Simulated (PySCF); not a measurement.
Gas-phase reaction: 2 WF6 + 3 O2 → 2 WO3 + 6 F2

Energies from PySCF (xtb for GFN2), thermal terms from the rigid-rotor harmonic-oscillator model, ideal gas at 1 bar. † marks an energy on the PBE0/def2-TZVP geometry and frequencies; other levels use their own. CCSD(T) freezes the core. Open shells (unrestricted): O2 (multiplicity 3); the rest are closed-shell singlets. GFN2 has no spin-polarisation term. B3LYP is the form with VWN-RPA correlation. W: scalar-relativistic def2 core potential, no spin-orbit coupling. CCSD(T) isn't extrapolated to the basis-set limit. The harmonic model lacks anharmonicity and excited electronic states, which grow with temperature; levels with a mode under 35 cm⁻¹ are left out. Warning, large T1 diagnostic: WF6, WO3 (CCSD(T)/def2-SVP†).

ΔH° and ΔS° at 298 K: B3LYP/def2-TZVP† 2937 kJ, 469 J/K; CCSD(T)/def2-SVP† 2880 kJ, 469 J/K; GFN2-xTB 3235 kJ, 456 J/K; HF/def2-TZVP† 3492 kJ, 469 J/K; M06-2X/def2-TZVP† 3007 kJ, 469 J/K.

Question: With the heat capacities included, give log10 K (1 bar) at 600, 1000, 1400, 1600, 1800 K from B3LYP/def2-TZVP†, CCSD(T)/def2-SVP†, GFN2-xTB, HF/def2-TZVP†, M06-2X/def2-TZVP†.

Answer: 
```json
[
 {"T (K)": "600", "B3LYP/def2-TZVP†": "-231.5", "CCSD(T)/def2-SVP†": "-226.6", "GFN2-xTB": "-258.1", "HF/def2-TZVP†": "-279.8", "M06-2X/def2-TZVP†": "-237.6"},
 {"T (K)": "1000", "B3LYP/def2-TZVP†": "-129.8", "CCSD(T)/def2-SVP†": "-126.9", "GFN2-xTB": "-146.0", "HF/def2-TZVP†": "-158.8", "M06-2X/def2-TZVP†": "-133.5"},
 {"T (K)": "1400", "B3LYP/def2-TZVP†": "-86.4", "CCSD(T)/def2-SVP†": "-84.3", "GFN2-xTB": "-98.1", "HF/def2-TZVP†": "-107.2", "M06-2X/def2-TZVP†": "-89.0"},
 {"T (K)": "1600", "B3LYP/def2-TZVP†": "-72.9", "CCSD(T)/def2-SVP†": "-71.1", "GFN2-xTB": "-83.2", "HF/def2-TZVP†": "-91.1", "M06-2X/def2-TZVP†": "-75.2"},
 {"T (K)": "1800", "B3LYP/def2-TZVP†": "-62.5", "CCSD(T)/def2-SVP†": "-60.8", "GFN2-xTB": "-71.6", "HF/def2-TZVP†": "-78.6", "M06-2X/def2-TZVP†": "-64.5"}
]
```
